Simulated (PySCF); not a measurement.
Gas-phase reaction: SiCl3F → SiCl3 + F

Energies from PySCF, thermal terms from the rigid-rotor harmonic-oscillator model, ideal gas at 1 bar. † marks an energy on the PBE0/def2-TZVP geometry and frequencies; other levels use their own. CCSD(T) freezes the core. 6-31G* has spherical d functions here. Open shells (unrestricted): SiCl3 (multiplicity 2), F (multiplicity 2, electronic degeneracy 6); the rest are closed-shell singlets. Spin-orbit splitting is ignored; it lowers the true energy and changes the entropy of F. B3LYP is the form with VWN-RPA correlation. CCSD(T) isn't extrapolated to the basis-set limit; its ΔH°(298 K) is 599.1 kJ in def2-SVP and 637.0 kJ in def2-TZVPP. The harmonic model lacks anharmonicity and excited electronic states, which grow with temperature; levels with a mode under 35 cm⁻¹ are left out.

ΔH° and ΔS° at 298 K: B3LYP/6-31G* 616 kJ, 150 J/K; CCSD(T)/def2-TZVPP† 637 kJ, 149 J/K; HF/6-31G* 475 kJ, 150 J/K; HF/def2-TZVP† 487 kJ, 149 J/K.

Q: With the heat capacities included, give log10 K (1 bar) at 1000, 1200, 1400, 1800, 2000 K from B3LYP/6-31G*, CCSD(T)/def2-TZVPP†, HF/6-31G*, HF/def2-TZVP†.

A: 
| T (K) | B3LYP/6-31G* | CCSD(T)/def2-TZVPP† | HF/6-31G* | HF/def2-TZVP† |
|---|---|---|---|---|
| 1000 | -24.3 | -25.4 | -16.9 | -17.6 |
| 1200 | -18.9 | -19.9 | -12.8 | -13.4 |
| 1400 | -15.1 | -15.9 | -9.8 | -10.4 |
| 1800 | -10.0 | -10.7 | -5.9 | -6.3 |
| 2000 | -8.2 | -8.8 | -4.5 | -4.9 |
